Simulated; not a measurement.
We look at the energy of the reaction as written. Reaction: 2 cell B + Al (fcc) → cell A. The sign is products less reactants.

Cell A: a cell of composition Al73, 2.67 g/cm³, strained in plane, with a, b and their angle held at those of Al (fcc, Fm-3m); spin state with PBE: run without spin, k-point mesh 6×4×2.
```
CELL_PARAMETERS angstrom
      5.71318     0.00012     0.10923
      0.00018     8.57132    -0.01905
      0.47392    -0.05512    25.01615
ATOMIC_POSITIONS crystal
  Al 0.03607 0.97648 0.02689
  Al 0.00491 0.65429 0.18510
  Al 0.49682 0.21091 0.23816
  Al 0.46863 0.89156 0.40184
  Al 0.45159 0.40706 0.48143
  Al 0.26478 0.81232 0.10501
  Al 0.25866 0.37183 0.15708
  Al 0.22918 0.59406 0.37029
  Al 0.21863 0.17495 0.41902
  Al 0.27828 0.25447 0.04936
  Al 0.25135 0.92920 0.21216
  Al 0.24365 0.49065 0.26292
  Al 0.23463 0.04508 0.31714
  Al 0.20264 0.69339 0.47069
  Al 0.51569 0.53958 0.07859
  Al 0.51168 0.09326 0.13257
  Al 0.98829 0.76816 0.29353
  Al 0.98185 0.32928 0.34265
  Al 0.18971 0.11996 0.52169
  Al 0.16560 0.45840 0.67800
  Al 0.15574 0.90145 0.72994
  Al 0.12236 0.21883 0.88942
  Al 0.27962 0.70677 0.98858
  Al 0.42878 0.29559 0.59630
  Al 0.42132 0.73588 0.65098
  Al 0.35962 0.53114 0.87587
  Al 0.42294 0.95749 0.91912
  Al 0.43755 0.85312 0.54726
  Al 0.41041 0.18476 0.70448
  Al 0.40637 0.62208 0.75726
  Al 0.39280 0.06391 0.80793
  Al 0.53320 0.42642 0.97188
  Al 0.18286 0.56605 0.57121
  Al 0.17377 0.01708 0.62712
  Al 0.15000 0.35245 0.78775
  Al 0.15558 0.78920 0.83354
  Al 0.52052 0.97149 0.02795
  Al 0.50501 0.65470 0.18516
  Al 0.99722 0.21052 0.23827
  Al 0.96851 0.89170 0.40182
  Al 0.95175 0.40708 0.48167
  Al 0.76717 0.81385 0.10454
  Al 0.75925 0.37709 0.15976
  Al 0.72942 0.59395 0.37069
  Al 0.71921 0.17481 0.41913
  Al 0.77694 0.26535 0.05805
  Al 0.75096 0.92968 0.21174
  Al 0.74360 0.49176 0.26369
  Al 0.73495 0.04459 0.31697
  Al 0.70181 0.69390 0.47073
  Al 0.02466 0.54070 0.07742
  Al 0.01383 0.09342 0.13271
  Al 0.48838 0.76838 0.29361
  Al 0.48157 0.32900 0.34257
  Al 0.68919 0.11995 0.52209
  Al 0.66713 0.45979 0.67611
  Al 0.65772 0.89951 0.73123
  Al 0.59449 0.25359 0.87863
  Al 0.77414 0.69278 0.99736
  Al 0.92977 0.29516 0.59647
  Al 0.92107 0.73550 0.65087
  Al 0.87178 0.52825 0.87304
  Al 0.93970 0.88385 0.92087
  Al 0.93740 0.85313 0.54709
  Al 0.91289 0.18348 0.70552
  Al 0.90480 0.62421 0.75818
  Al 0.89123 0.06462 0.81104
  Al 0.04265 0.42597 0.97180
  Al 0.68335 0.56613 0.57056
  Al 0.67460 0.01699 0.62772
  Al 0.65281 0.35570 0.78101
  Al 0.64466 0.78782 0.83863
  Al 0.78102 0.15040 0.96189
```

Cell B: a cell of composition Al36, 2.66 g/cm³, strained in plane, with a, b and their angle held at those of Al (fcc, Fm-3m); spin state with PBE: run without spin, k-point mesh 13×4×2.
```
CELL_PARAMETERS angstrom
      2.85711     0.00000     0.00000
      0.00000     8.57134     0.00000
      0.00000     0.00000    24.75966
ATOMIC_POSITIONS crystal
  Al 0.91856 0.00141 0.02169
  Al 0.91785 0.66806 0.18054
  Al 0.91770 0.22389 0.23519
  Al 0.91727 0.90045 0.40292
  Al 0.91324 0.40153 0.48561
  Al 0.41832 0.82747 0.09836
  Al 0.41809 0.38577 0.15370
  Al 0.41798 0.60783 0.36741
  Al 0.41733 0.18693 0.41846
  Al 0.41882 0.26773 0.04859
  Al 0.41784 0.94130 0.20840
  Al 0.41761 0.50355 0.25948
  Al 0.41737 0.05614 0.31541
  Al 0.41400 0.68820 0.47051
  Al 0.91844 0.55360 0.07343
  Al 0.91820 0.10595 0.12949
  Al 0.91743 0.78189 0.29062
  Al 0.91753 0.34179 0.34034
  Al 0.41478 0.10970 0.52169
  Al 0.41548 0.44305 0.68054
  Al 0.41564 0.88722 0.73519
  Al 0.41606 0.21066 0.90292
  Al 0.42010 0.70958 0.98561
  Al 0.91502 0.28364 0.59836
  Al 0.91524 0.72534 0.65370
  Al 0.91535 0.50328 0.86741
  Al 0.91600 0.92418 0.91846
  Al 0.91452 0.84338 0.54859
  Al 0.91549 0.16981 0.70840
  Al 0.91572 0.60756 0.75948
  Al 0.91596 0.05498 0.81541
  Al 0.91934 0.42292 0.97051
  Al 0.41490 0.55751 0.57343
  Al 0.41513 0.00516 0.62949
  Al 0.41591 0.32922 0.79062
  Al 0.41580 0.76933 0.84034
```

Reference: Al (fcc, Fm-3m), 1 atom in the cell, the relaxed perfect crystal repeated, atoms not moved again, k-point mesh 13×4×53 on the run's own vectors.

Computed with an electronic-structure code (plane waves, PAW), its PAW set soft_1, cutoff 420 eV, 500 eV for r2SCAN. The structures are at rest with PBE, within the held lattices; other levels are single points on them. Neutral cells; Fermi-Dirac smearing of at most 0.10 eV in the solids, energies taken to zero width. The lattices are those relaxed with PBE or held as stated, so at other levels the solids can be strained, which adds to the spread. Larger cells are relaxed from a start prepared with the learned potential CHGNet, on a coarser mesh till forces fall under 0.03 eV/Å, which some starts already meet. A dispersion term (D3(BJ), or D4 for r2SCAN) was computed beside these levels and is taken off wherever the name lacks it. Space groups of crystals are read within 0.01 Å. No zero-point or thermal terms. No structure search was made; lower ones may exist. No correction for cell size. The cells' k-point meshes differ in density, so the last digit is unsettled. Cell B has symmetry P2₁ within 0.02 Å and got no random move, so less symmetric positions, which may lie lower, weren't tried.

**Question.** What is the computed value (PBE)?

**Answer.** 0.37 eV, for 2 cell B + Al (fcc) → cell A.

**Question.** How does the value move with the functional?

**Answer.** 
| Functional | value (eV) | less PBE |
|---|---|---|
| r2SCAN | 0.34 | -0.03 |

The levels shown span only 0.03 eV, too little to tell them apart.

The program is an electronic-structure code.
